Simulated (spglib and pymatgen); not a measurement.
## Al₇Cr(Bi₂O₉)₂ in P2

```cif
data_Al7Bi4CrO18
_chemical_formula_sum 'Al7 Cr1 Bi4 O18'
_space_group_name_H-M_alt 'P2'
_space_group_IT_number 3
_space_group_name_Hall 'P 2y'
_cell_length_a 7.79995
_cell_length_b 5.82336
_cell_length_c 8.24344
_cell_angle_alpha 90.000
_cell_angle_beta 90.126
_cell_angle_gamma 90.000
loop_
_space_group_symop_operation_xyz
  'x, y, z'
  '-x, y, -z'
loop_
_atom_site_label
_atom_site_type_symbol
_atom_site_symmetry_multiplicity
_atom_site_Wyckoff_symbol
_atom_site_fract_x
_atom_site_fract_y
_atom_site_fract_z
_atom_site_occupancy
Al1 Al 1 a 0.00000 0.26240 0.00000 1
Al2 Al 1 d 0.50000 0.73860 0.50000 1
Al3 Al 1 a 0.00000 0.73820 0.00000 1
Al4 Al 2 e 0.64970 0.50210 0.15950 1
Al5 Al 2 e 0.14560 0.50180 0.33730 1
Cr1 Cr 1 d 0.50000 0.25810 0.50000 1
Bi1 Bi 2 e 0.16920 0.99740 0.67000 1
Bi2 Bi 2 e 0.32770 0.99840 0.16750 1
O1 O 2 e 0.62890 0.25020 0.28530 1
O2 O 2 e 0.12260 0.74830 0.20580 1
O3 O 2 e 0.62620 0.74790 0.29130 1
O4 O 2 e 0.12500 0.25260 0.20750 1
O5 O 1 c 0.50000 0.50240 0.00000 1
O6 O 1 b 0.00000 0.49950 0.50000 1
O7 O 2 e 0.86260 0.50070 0.08540 1
O8 O 2 e 0.35910 0.51220 0.41070 1
O9 O 2 e 0.85740 0.00000 0.06510 1
O10 O 2 e 0.35200 0.98880 0.43330 1
```

Describe the stacking of atomic layers parallel to (010) and the surface mesh of an ideal cut.

Surface mesh 7.800 Å × 8.243 Å, angle 90.1°, area 64.30 Å². The stacking repeats (up to a lateral shift) every 5.823 Å. Layers (atoms within 0.1 Å grouped), per mesh:

| layer | height (Å) | atoms | formal charge | gap to next (Å) |
|---|---|---|---|---|
| 1 | 0.02 | O4 Cr Al | -2 | 1.45 |
| 2 | 1.48 | O6 Al4 | 0 | 1.41 |
| 3 | 2.88 | Al2 O4 | -2 | 1.46 |
| 4 | 4.34 | O4 Bi4 | +4 | 1.50 |

Structure: Materials Project mp-1228228, relaxed with DFT. Worked out with spglib and pymatgen to 0.01 Å.
